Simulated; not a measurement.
Space group R-3m, hexagonal axes (No. 166); a = 3.8087 Å, b = 3.8087 Å, c = 30.1449 Å, α = 90.00°, β = 90.00°, γ = 120.00°

| atom | site | symmetry | x | y | z |
|---|---|---|---|---|---|
| As | 6c | 3m | 0.0000 | 0.0000 | 0.3920 |
| Se | 3a | -3m | 0.0000 | 0.0000 | 0.0000 |
| Se | 6c | 3m | 0.0000 | 0.0000 | 0.2261 |

All As atoms are moved by 0.15 Å along [111], the rest is kept.

Problem. Give the symmetry of the changed crystal and its independent sites.

Solution. Triclinic, point group 1 (order 1, from 12), Pearson symbol aP5. (No energy is implied.) Sites in one of the equivalent settings:

Space group P1 (No. 1); a = b = 3.8087 Å, c = 10.2861 Å, α = β = 79.33°, γ = 60.00°

```json
[
 {"atom": "As", "site": "1a", "symmetry": "1", "x": "0.4018", "y": "0.3920", "z": "0.8093"},
 {"atom": "As", "site": "1a", "symmetry": "1", "x": "0.6179", "y": "0.6080", "z": "0.1611"},
 {"atom": "Se", "site": "1a", "symmetry": "1", "x": "0.0000", "y": "0.0000", "z": "0.0000"},
 {"atom": "Se", "site": "1a", "symmetry": "1", "x": "0.2261", "y": "0.2261", "z": "0.3216"},
 {"atom": "Se", "site": "1a", "symmetry": "1", "x": "0.7739", "y": "0.7739", "z": "0.6784"}
]
```

The structure was relaxed: PBE, not spin-polarised, no dispersion term. These elements were put into this structure type; it need not be a real phase. (spglib and pymatgen; tolerance 0.01 Å.)
